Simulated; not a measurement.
Consider the energy of the reaction as written. Reaction: cell B → cell A. Negative: the products are lower in energy.

Cell A: a sheet of composition TaS2, 3 atoms, hexagonal cell of 3.34 Å (9.7 Å²), symmetry P-6m2, 3.1 Å thick under 16 Å of vacuum, in-plane vectors relaxed; planes from bottom to top: S | Ta | S; a model cell; partly filled levels (a metallic host or states in the gap) with PBE; spin state with PBE: no moments, k-point mesh 12×12×1.
```yaml
crystal:
  lattice:
    - [3.34080, 0.00000, 0.00000]
    - [-1.67040, 2.89321, 0.00000]
    - [0.00000, 0.00000, 19.04028]
  atoms:
    - { symbol: Ta, position: [0.66667, 0.33333, 0.50000] }
    - { symbol: S, position: [0.33333, 0.66667, 0.41790] }
    - { symbol: S, position: [0.33333, 0.66667, 0.58210] }
```

Cell B: a sheet of composition TaS2, 3 atoms, hexagonal cell of 3.38 Å (9.9 Å²), symmetry P-3m1, 3.1 Å thick under 16 Å of vacuum, in-plane vectors relaxed; planes from bottom to top: S | Ta | S; a model cell; partly filled levels (a metallic host or states in the gap) with PBE; spin state with PBE: no moments, k-point mesh 12×12×1.
```
CELL_PARAMETERS angstrom
      3.38112     0.00000     0.00000
     -1.69056     2.92814     0.00000
      0.00000     0.00000    18.92032
ATOMIC_POSITIONS crystal
  Ta 0.00000 0.00000 0.50000
  S  0.33333 0.66667 0.58090
  S  0.66667 0.33333 0.41910
```

All numbers come from an electronic-structure code, plane waves with PAW, the program's default PAW set, cutoff 420 eV. The structures are at rest with PBE. Neutral cells; Fermi-Dirac smearing of at most 0.05 eV in the solids, energies taken to zero width. A dispersion term (D3(BJ), or D4 for r2SCAN) was computed beside these levels and is taken off wherever the name lacks it. No zero-point or thermal terms. Spin-orbit coupling is left out. Cell A has symmetry P-6m2 and got no random move, so less symmetric positions, which may lie lower, weren't tried. Cell B has symmetry P-3m1 and got no random move, so less symmetric positions, which may lie lower, weren't tried.

Q: What value does PBE give?

A: -0.06 eV, for cell B → cell A.
